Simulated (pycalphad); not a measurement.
An equivalent pycalphad script:

```python
from pycalphad import Database, equilibrium, calculate, variables as v
import numpy as np
db = Database('COST507.tdb')
comps = ['MG', 'CU', 'ZN', 'VA']
phases = ['BCC_B2', 'CUMG2', 'CUZN_GAMMA', 'FCC_A1', 'HCP_A3', 'HCP_ZN', 'LAVES_C14', 'LAVES_C15', 'LAVES_C36', 'LIQUID', 'MG2ZN11', 'MG2ZN3', 'MG7ZN3', 'MGZN', 'MGZN2']
eq = equilibrium(db, comps, phases, {v.X('CU'): 0.0084, v.X('ZN'): 0.0069, v.T: np.arange(1050, 349, -20), v.P: 101325, v.N: 1}, output=['HM', 'SM'])
```

Computed with pycalphad from the COST 507 light-alloy database (1999), at 1 atm. The data set is of 1999 and partly superseded. Amounts are mole fractions of atoms. Diffusion is slow at the low end, where real alloys seldom reach equilibrium.

Results at three of the temperatures:

```
T = 1010.00 K, P = 101325 Pa, N = 1 mol of atoms
G = -48947 J/mol, H = 28847 J/mol, S = 77.02 J/(mol K)  (SER reference)
chemical potentials (J/mol): Mg -48004, Cu -107634, Zn -112022
phase             fraction      x(Mg)      x(Cu)      x(Zn)
LIQUID              1.0000     0.9847     0.0084     0.0069
```

```
T = 810.00 K, P = 101325 Pa, N = 1 mol of atoms
G = -34958 J/mol, H = 14696 J/mol, S = 61.30 J/(mol K)  (SER reference)
chemical potentials (J/mol): Mg -34380, Cu -68889, Zn -76147
phase             fraction      x(Mg)      x(Cu)      x(Zn)
HCP_A3              0.9048     0.9967   0.000282     0.0030
LIQUID              0.0952     0.8707     0.0856     0.0437
```

```
T = 390.00 K, P = 101325 Pa, N = 1 mol of atoms
G = -13498 J/mol, H = 1963 J/mol, S = 39.64 J/(mol K)  (SER reference)
chemical potentials (J/mol): Mg -13069, Cu -41138, Zn -41037
phase             fraction      x(Mg)      x(Cu)      x(Zn)
HCP_A3              0.9734     0.9996   2.09e-07   0.000441
LAVES_C15           0.0180     0.3334     0.3073     0.3593
CUMG2               0.0086     0.6667     0.3333       none
```

Changes of the phase set, refined by bisection:

```tsv
T (K)	phases above	phases below
910.7	LIQUID	HCP_A3 + LIQUID
725.7	HCP_A3 + LIQUID	CUMG2 + HCP_A3 + LIQUID
713.5	CUMG2 + HCP_A3 + LIQUID	CUMG2 + HCP_A3 + LAVES_C15
```

Database names, with the compositions (at.%) that they take in these runs: CUMG2: Mg 67 Cu 33; LAVES_C15: Zn 32-36 Mg 33 Cu 30-34. HCP_A3 is hcp. An entry "none" or "no" means that the model of the phase leaves that element out.
